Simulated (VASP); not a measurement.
# A VASP study of SrVO3 (PBEsol + U): structure first, properties next, part 3 of 10

What structure does SrVO3 take at this level, and what are its properties? The start is a cell from a database of measured crystal structures.

VASP 6.6.1, plane waves and PAW; the level of theory is named at each step.

So far, largest spin moment in the PAW sphere (μB): step 2 (magnetic order: ferromagnetic) 1.08; step 3 (magnetic order: antiferromagnetic, q = (0, 0, 1/2)) 0.927.

## 4. Magnetic order: antiferromagnetic, q = (1/2, 1/2, 1/2)

Level of this step: PBEsol, DFT+U (V d 3 eV), spin-polarised from an antiferromagnetic start; plane waves and PAW (Sr_sv, V_sv, O) (VASP).

Next, a pattern with opposite moments, which needs a doubled cell; q is given in the reciprocal vectors of the primitive cell.

File INCAR:

```
SYSTEM = SrVO3
PREC = Accurate
ENCUT = 520
EDIFF = 1E-06
NELM = 100
ISMEAR = 0
SIGMA = 0.05
LREAL = .FALSE.
ALGO = Normal
GGA = PS
NBANDS = 56
ISPIN = 2
MAGMOM = 0 0 2 -2 0 0 0 0 0 0
LDAU = .TRUE.
LDAUTYPE = 2
LDAUL = -1 2 -1
LDAUU = 0 3 0
LDAUJ = 0 0 0
LDAUPRINT = 1
LASPH = .TRUE.
LMAXMIX = 4
LORBIT = 11
LWAVE = .FALSE.
LCHARG = .FALSE.
KPAR = 8
ISIF = 2
```

File POSCAR:

```
SrVO3
1.0
    7.6818000000      0.0000000000      0.0000000000
    3.8409000000      3.8409000000      0.0000000000
    3.8409000000      0.0000000000      3.8409000000
Sr V O
2 2 6
Direct
    0.7500000000      0.5000000000      0.5000000000
    0.2500000000      0.5000000000      0.5000000000
    0.0000000000      0.0000000000      0.0000000000
    0.5000000000      0.0000000000      0.0000000000
    0.2500000000      0.0000000000      0.0000000000
    0.7500000000      0.0000000000      0.0000000000
    0.7500000000      0.5000000000      0.0000000000
    0.2500000000      0.5000000000      0.0000000000
    0.7500000000      0.0000000000      0.5000000000
    0.2500000000      0.0000000000      0.5000000000
```

File KPOINTS:

```
Automatic mesh
0
Gamma
6 6 6
0 0 0
```

The projector-augmented-wave data sets are Sr_sv, V_sv and O (PBE family, release 64).

The run is started by

```sh
> mpirun -np 8 vasp_std
```

The program printed:

```text
[... set-up lines as in an earlier step ...]
 entering main loop
       N       E                     dE             d eps       ncg     rms          rms(c)
DAV:   1     0.885617106030E+03    0.88562E+03   -0.43843E+04  3584   0.154E+03
DAV:   2    -0.233018940875E+02   -0.90892E+03   -0.86064E+03  3992   0.449E+02
DAV:   3    -0.934099731043E+02   -0.70108E+02   -0.69373E+02  4136   0.132E+02
DAV:   4    -0.966211425237E+02   -0.32112E+01   -0.31952E+01  5968   0.214E+01
DAV:   5    -0.966967021025E+02   -0.75560E-01   -0.75511E-01  4680   0.285E+00    0.566E+01
DAV:   6    -0.778456571847E+02    0.18851E+02   -0.11718E+02  4688   0.682E+01    0.243E+01
DAV:   7    -0.774770849866E+02    0.36857E+00   -0.23369E+01  4184   0.387E+01    0.242E+01
DAV:   8    -0.764999069616E+02    0.97718E+00   -0.33793E+00  4432   0.130E+01    0.594E+00
DAV:   9    -0.765593462180E+02   -0.59439E-01   -0.28159E-01  4936   0.288E+00    0.240E+00
DAV:  10    -0.765301089854E+02    0.29237E-01   -0.77053E-02  3984   0.233E+00    0.758E-01
DAV:  11    -0.765293768845E+02    0.73210E-03   -0.10995E-02  4768   0.541E-01    0.373E-01
DAV:  12    -0.765297612282E+02   -0.38434E-03   -0.11477E-02  4120   0.380E-01    0.174E-01
DAV:  13    -0.765298300715E+02   -0.68843E-04   -0.81193E-04  4720   0.114E-01    0.905E-02
DAV:  14    -0.765297955282E+02    0.34543E-04   -0.12125E-04  4288   0.677E-02    0.310E-02
DAV:  15    -0.765297896406E+02    0.58876E-05   -0.19338E-05  4848   0.266E-02    0.154E-02
DAV:  16    -0.765297900003E+02   -0.35968E-06   -0.71415E-06  3584   0.136E-02
   1 F= -.76529790E+02 E0= -.76526497E+02  d E =-.658533E-02  mag=    -0.0000
```

The job ended after 31 s (8 MPI ranks of AMD EPYC 9R45, shared host; peak memory 3.5 GiB).

OUTCAR, selected parts (step 4):

```text
  LATTYP: Found a face centered cubic cell.
 ALAT       =     7.6818000000

The static configuration has the point symmetry O_h .

 Found     16 irreducible k-points:

   k-points           NKPTS =     16   k-points in BZ     NKDIM =     16   number of bands    NBANDS=     56

   dimension x,y,z NGX =    60 NGY =   40 NGZ =   40
   dimension x,y,z NGXF=   120 NGYF=   80 NGZF=   80

   ENCUT  =  520.0 eV  38.22 Ry    6.18 a.u.  14.28 10.10 10.10*2*pi/ulx,y,z

   NELECT =      82.0000    total number of electrons

atom =   3  type =  2  l = 2

 onsite density matrix

spin component  1

  0.3827 -0.0000  0.0000  0.0000  0.0000
 -0.0000  0.3827  0.0000  0.0000 -0.0000
  0.0000  0.0000  0.3135  0.0000  0.0000
  0.0000  0.0000  0.0000  0.3827 -0.0000
  0.0000 -0.0000  0.0000 -0.0000  0.3135

spin component  2

  0.1867  0.0000 -0.0000 -0.0000  0.0000
  0.0000  0.1867 -0.0000 -0.0000  0.0000
 -0.0000 -0.0000  0.2938 -0.0000  0.0000
 -0.0000 -0.0000 -0.0000  0.1867 -0.0000
  0.0000  0.0000  0.0000 -0.0000  0.2938

 occupancies and eigenvectors

  o =  0.1867  v =  0.0000  0.0000  0.0000  0.0000  0.0000  0.0000  0.9958 -0.0000 -0.0918  0.0000      0.0000  0.0000  0.0000  0.0000  0.0000  0.0000  0.0000  0.0000  0.0000  0.0000
  o =  0.1867  v =  0.0000  0.0000  0.0000  0.0000  0.0000  0.0000 -0.0918 -0.0000 -0.9958 -0.0000      0.0000  0.0000  0.0000  0.0000  0.0000  0.0000  0.0000  0.0000  0.0000  0.0000
  o =  0.1867  v =  0.0000  0.0000  0.0000  0.0000  0.0000  1.0000  0.0000  0.0000  0.0000  0.0000      0.0000  0.0000  0.0000  0.0000  0.0000  0.0000  0.0000  0.0000  0.0000  0.0000
  o =  0.2938  v =  0.0000  0.0000  0.0000  0.0000  0.0000  0.0000 -0.0000 -1.0000  0.0000 -0.0085      0.0000  0.0000  0.0000  0.0000  0.0000  0.0000  0.0000  0.0000  0.0000  0.0000
  o =  0.2938  v =  0.0000  0.0000  0.0000  0.0000  0.0000  0.0000  0.0000  0.0085  0.0000 -1.0000      0.0000  0.0000  0.0000  0.0000  0.0000  0.0000  0.0000  0.0000  0.0000  0.0000
  o =  0.3135  v =  0.0000 -0.0000 -1.0000  0.0000  0.0028  0.0000  0.0000  0.0000  0.0000  0.0000      0.0000  0.0000  0.0000  0.0000  0.0000  0.0000  0.0000  0.0000  0.0000  0.0000
  o =  0.3135  v =  0.0000  0.0000  0.0028  0.0000  1.0000  0.0000  0.0000  0.0000  0.0000  0.0000      0.0000  0.0000  0.0000  0.0000  0.0000  0.0000  0.0000  0.0000  0.0000  0.0000
  o =  0.3827  v =  0.0000 -0.4542  0.0000 -0.8909  0.0000  0.0000  0.0000  0.0000  0.0000  0.0000      0.0000  0.0000  0.0000  0.0000  0.0000  0.0000  0.0000  0.0000  0.0000  0.0000
  o =  0.3827  v =  0.0000 -0.8909  0.0000  0.4542  0.0000  0.0000  0.0000  0.0000  0.0000  0.0000      0.0000  0.0000  0.0000  0.0000  0.0000  0.0000  0.0000  0.0000  0.0000  0.0000
  o =  0.3827  v =  1.0000  0.0000  0.0000  0.0000  0.0000  0.0000  0.0000  0.0000  0.0000  0.0000      0.0000  0.0000  0.0000  0.0000  0.0000  0.0000  0.0000  0.0000  0.0000  0.0000

atom =   4  type =  2  l = 2

 onsite density matrix

spin component  1

  0.1867  0.0000 -0.0000 -0.0000  0.0000
  0.0000  0.1867 -0.0000 -0.0000  0.0000
 -0.0000 -0.0000  0.2938 -0.0000  0.0000
 -0.0000 -0.0000 -0.0000  0.1867  0.0000
  0.0000  0.0000  0.0000  0.0000  0.2938

spin component  2

  0.3827 -0.0000  0.0000  0.0000 -0.0000
 -0.0000  0.3827  0.0000 -0.0000 -0.0000
  0.0000  0.0000  0.3135  0.0000  0.0000
  0.0000 -0.0000  0.0000  0.3827 -0.0000
 -0.0000 -0.0000  0.0000 -0.0000  0.3135

 occupancies and eigenvectors

  o =  0.1867  v =  0.0000 -0.9318  0.0000  0.3629  0.0000  0.0000  0.0000  0.0000  0.0000  0.0000      0.0000  0.0000  0.0000  0.0000  0.0000  0.0000  0.0000  0.0000  0.0000  0.0000
  o =  0.1867  v =  0.0000  0.3629 -0.0000  0.9318 -0.0000  0.0000  0.0000  0.0000  0.0000  0.0000      0.0000  0.0000  0.0000  0.0000  0.0000  0.0000  0.0000  0.0000  0.0000  0.0000
  o =  0.1867  v =  1.0000  0.0000  0.0000  0.0000  0.0000  0.0000  0.0000  0.0000  0.0000  0.0000      0.0000  0.0000  0.0000  0.0000  0.0000  0.0000  0.0000  0.0000  0.0000  0.0000
  o =  0.2938  v =  0.0000 -0.0000 -1.0000 -0.0000 -0.0040  0.0000  0.0000  0.0000  0.0000  0.0000      0.0000  0.0000  0.0000  0.0000  0.0000  0.0000  0.0000  0.0000  0.0000  0.0000
  o =  0.2938  v =  0.0000 -0.0000  0.0040 -0.0000 -1.0000  0.0000  0.0000  0.0000  0.0000  0.0000      0.0000  0.0000  0.0000  0.0000  0.0000  0.0000  0.0000  0.0000  0.0000  0.0000
  o =  0.3135  v =  0.0000  0.0000  0.0000  0.0000  0.0000  0.0000 -0.0000 -0.9994  0.0000  0.0353      0.0000  0.0000  0.0000  0.0000  0.0000  0.0000  0.0000  0.0000  0.0000  0.0000
  o =  0.3135  v =  0.0000  0.0000  0.0000  0.0000  0.0000  0.0000 -0.0000 -0.0353 -0.0000 -0.9994      0.0000  0.0000  0.0000  0.0000  0.0000  0.0000  0.0000  0.0000  0.0000  0.0000
  o =  0.3827  v =  0.0000  0.0000  0.0000  0.0000  0.0000  0.0000  0.0883  0.0000 -0.9961  0.0000      0.0000  0.0000  0.0000  0.0000  0.0000  0.0000  0.0000  0.0000  0.0000  0.0000
  o =  0.3827  v =  0.0000  0.0000  0.0000  0.0000  0.0000  0.0000 -0.9961  0.0000 -0.0883  0.0000      0.0000  0.0000  0.0000  0.0000  0.0000  0.0000  0.0000  0.0000  0.0000  0.0000
  o =  0.3827  v =  0.0000  0.0000  0.0000  0.0000  0.0000  1.0000  0.0000  0.0000  0.0000  0.0000      0.0000  0.0000  0.0000  0.0000  0.0000  0.0000  0.0000  0.0000  0.0000  0.0000

 E-fermi :   6.1849

 spin component 1
 k-point     1 :       0.0000    0.0000    0.0000
  band No.  band energies     occupation
    ...
     39       4.2073      1.00000
     40       4.2073      1.00000
     41       5.3157      1.00000
     42       5.3157      1.00000
     43       5.3157      1.00000
     44       7.6361      0.00000
     45       7.6361      0.00000
     46       8.0588      0.00000
     47       8.0588      0.00000
     48       8.0588      0.00000
    ...

 k-point     2 :       0.1667    0.0000    0.0000
  band No.  band energies     occupation
    ...
     39       3.9864      1.00000
     40       4.1131      1.00000
     41       5.5873      1.00000
     42       5.6526      1.00000
     43       5.6526      1.00000
     44       7.9375      0.00000
     45       7.9539      0.00000
     46       7.9540      0.00000
     47       7.9983      0.00000
     48       7.9983      0.00000
    ...

 k-point     3 :       0.3333    0.0000    0.0000
  band No.  band energies     occupation
    ...
     39       3.5363      1.00000
     40       3.8645      1.00000
     41       6.0618      0.99975
     42       6.1737      0.62383
     43       6.1737      0.62377
     44       7.6477      0.00000
     45       7.6909      0.00000
     46       7.6909      0.00000
     47       8.8436      0.00000
     48       8.8436      0.00000
    ...

 k-point     4 :       0.5000    0.0000    0.0000
  band No.  band energies     occupation
    ...
     36       3.2048      1.00000
     37       3.2200      1.00000
     38       3.2200      1.00000
     39       3.5434      1.00000
     40       3.5440      1.00000
     41       6.3412      0.00000
     42       6.4435      0.00000
     43       6.4435      0.00000
     44       7.4430      0.00000
     45       7.5018      0.00000
    ...

  Total       -0.2739299     -0.2739299     -0.2739299      0.0000000      0.0000000      0.0000000
  in kB       -3.8727644     -3.8727644     -3.8727644      0.0000000      0.0000000      0.0000000
  external PRESSURE =      -3.8727644 kB  Pullay stress =       0.0000000 kB

  energy-cutoff  :      520.00
  volume of cell :      113.33
      direct lattice vectors                 reciprocal lattice vectors
     7.681800000  0.000000000  0.000000000     0.130177823 -0.130177823 -0.130177823
     3.840900000  3.840900000  0.000000000     0.000000000  0.260355646  0.000000000
     3.840900000  0.000000000  3.840900000     0.000000000  0.000000000  0.260355646

 POSITION                                       TOTAL-FORCE (eV/Angst)
 -----------------------------------------------------------------------------------
      9.60225      1.92045      1.92045         0.000000     -0.000000      0.000000
      5.76135      1.92045      1.92045        -0.000000     -0.000000      0.000000
      0.00000      0.00000      0.00000         0.000000     -0.000000     -0.000000
      3.84090      0.00000      0.00000         0.000000     -0.000000     -0.000000
      1.92045      0.00000      0.00000         0.000000      0.000000     -0.000000
      5.76135      0.00000      0.00000        -0.000000     -0.000000     -0.000000
      7.68180      1.92045      0.00000        -0.000000     -0.000000     -0.000000
      3.84090      1.92045      0.00000        -0.000000     -0.000000     -0.000000
      7.68180      0.00000      1.92045        -0.000000      0.000000      0.000000
      3.84090      0.00000      1.92045        -0.000000     -0.000000     -0.000000
 -----------------------------------------------------------------------------------
    total drift:                               -0.000000      0.000000      0.000000

  FREE ENERGIE OF THE ION-ELECTRON SYSTEM (eV)
  ---------------------------------------------------
  free  energy   TOTEN  =       -76.5297900003 eV

  energy  without entropy=      -76.5232046686  energy(sigma->0) =      -76.52649733

 total charge
# of ion       s       p       d       tot
------------------------------------------
    1        1.999   5.767   0.225   7.990
    2        1.999   5.767   0.225   7.990
    3        2.295   6.365   2.886  11.546
    4        2.295   6.365   2.886  11.546
    5        1.559   3.471   0.000   5.030
    6        1.559   3.471   0.000   5.030
    7        1.559   3.471   0.000   5.030
    8        1.559   3.471   0.000   5.030
    9        1.559   3.471   0.000   5.030
   10        1.559   3.471   0.000   5.030
--------------------------------------------------
tot         17.940  45.092   6.222  69.253

 magnetization (x)
# of ion       s       p       d       tot
------------------------------------------
    1        0.000   0.000   0.000   0.000
    2        0.000   0.000   0.000   0.000
    3        0.006   0.008   0.626   0.640
    4       -0.006  -0.008  -0.626  -0.640
    5        0.000   0.000   0.000   0.000
    6        0.000   0.000   0.000   0.000
    7        0.000   0.000   0.000   0.000
    8        0.000   0.000   0.000   0.000
    9        0.000   0.000   0.000   0.000
   10        0.000   0.000   0.000   0.000
--------------------------------------------------
tot          0.000   0.000   0.000   0.000

[... 1 part as in an earlier step ...]

[... 6 further parts left out ...]
```

This step gave:

- irreducible k-points: 16
- symmetry operations: 48
- free energy (TOTEN): -76.5298 eV
- energy at zero smearing: -76.5265 eV
- Fermi energy: 6.185 eV
- pressure: -0.3873 GPa

Spin moment in the PAW sphere by atom:

```csv
atom,spin moment in the PAW sphere (μB)
Sr1,0.000
Sr2,0.000
V3,0.640
V4,-0.640
O5,0.000
O6,0.000
O7,0.000
O8,0.000
O9,0.000
O10,0.000
```

The energy lies +19.7 meV an atom from the first pattern. The run ends antiferromagnetic with a largest moment of 0.64 μB, and the mesh shows no gap.

(Part 3 of 10 ends here.)

[Lines on the potential files, build, host, timing and source positions are cut from VASP's logs without a mark.]

[Logs are printed without paths, hosts, clocks, repeated set-up lines and the standing remarks that a program may print on its own settings, such as how far it seeks lower states.]

[Hosts, paths, dates, database ids (printed as entryN), source tags and the programs' standing remarks are cut or masked in the printed files.]

[A measured line is paired with the nearest computed mode of its activity, which favours agreement.]

[In band tables of VASP the shares of atoms and orbitals are scaled to a sum of 1 inside the atoms' spheres.]
